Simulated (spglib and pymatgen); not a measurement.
```cif
data_Er4F4O12Se4
_chemical_formula_sum 'Er4 Se4 O12 F4'
_space_group_name_H-M_alt 'P21/c'
_space_group_IT_number 14
_space_group_name_Hall '-P 2ybc'
_cell_length_a 6.61924
_cell_length_b 6.94734
_cell_length_c 7.20727
_cell_angle_alpha 90.000
_cell_angle_beta 98.500
_cell_angle_gamma 90.000
loop_
_space_group_symop_operation_xyz
  'x, y, z'
  '-x, -y, -z'
  '-x, y+1/2, -z+1/2'
  'x, -y+1/2, z+1/2'
loop_
_atom_site_label
_atom_site_type_symbol
_atom_site_symmetry_multiplicity
_atom_site_Wyckoff_symbol
_atom_site_fract_x
_atom_site_fract_y
_atom_site_fract_z
_atom_site_occupancy
Er1 Er 4 e 0.13926 0.64048 0.32422 1
Se1 Se 4 e 0.35117 0.11899 0.28925 1
O1 O 4 e 0.17402 0.30632 0.27948 1
O2 O 4 e 0.17294 0.96861 0.14754 1
O3 O 4 e 0.51608 0.18612 0.13917 1
F1 F 4 e 0.16690 0.61907 0.02541 1
```

Q: Compute the powder pattern for neutron radiation (λ = 1.5401 Å).

A: Simulated powder pattern, neutron, λ = 1.5401 Å (kinematic, ideal powder, no thermal factors, coherent scattering alone; the 30 strongest lines at most, above 1 %, up to 2θ = 90°):

```csv
2θ (°),d (Å),I/Imax (%),hkl
24.96,3.564,68,(002)
28.55,3.123,88,(021)
30.15,2.961,45,(210)
32.93,2.717,47,(112)
34.27,2.614,31,(211)
40.06,2.248,46,(013)
40.52,2.224,25,(-1 1 3)
41.33,2.182,62,(300)
42.66,2.117,41,(-1 3 1)
46.65,1.945,29,(-1 2 3)
48.07,1.890,70,(230)
48.71,1.867,25,(-2 3 1)
50.10,1.819,59,(123)
50.96,1.790,100,(231)
51.03,1.788,30,(-1 0 4)
54.27,1.688,53,(-3 1 3)
55.33,1.658,25,(033)+(104)
57.95,1.590,24,(-1 2 4)
59.32,1.556,45,(-3 2 3)
61.91,1.497,26,(142)
63.34,1.467,60,(313)
69.95,1.343,40,(-4 3 1)
73.58,1.286,32,(-2 2 5)+(431)
74.61,1.271,31,(-5 1 2)
75.40,1.259,28,(333)
79.88,1.199,29,(144)+(053)
80.18,1.196,32,(-1 5 3)
83.54,1.156,25,(-5 2 3)
84.72,1.143,37,(061)
89.78,1.091,43,(600)
```

Coordinates from mp-556999 of the Materials Project (computed, not measured). By spglib and pymatgen, symprec 0.01 Å.
